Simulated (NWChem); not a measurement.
Isomers of C₃H₄BFO, each optimised at B3LYP/6-31G* with NWChem, gas phase unless a solvent is named. Flexible species stand in one conformer each, which need not be the lowest. Pople sets run with spherical d functions. Relative energies count from the lowest isomer at each level and are electronic, without zero-point energy, on those geometries. Shieldings are non-relativistic GIAO values without spin-orbit effects.

A: O=C1CB(F)C1
B: C=C1OCB1F
C: CC#CB(O)F

```json
[
 {"quantity": "relative energy, B3LYP/6-31G* (kcal/mol)", "A": "26.6", "B": "46.1", "C": "0.0"},
 {"quantity": "relative energy, B3LYP/def2-TZVP (kcal/mol)", "A": "33.0", "B": "52.2", "C": "0.0"},
 {"quantity": "dipole (D), B3LYP/6-31G*", "A": "2.00", "B": "0.82", "C": "0.71"},
 {"quantity": "highest harmonic frequency (cm⁻¹), B3LYP/6-31G*", "A": "3114", "B": "3270", "C": "3759"},
 {"quantity": "11B shift against boron trifluoride, PBE0/pcSseg-1 (ppm)", "A": "51.0", "B": "37.4", "C": "6.8"}
]
```
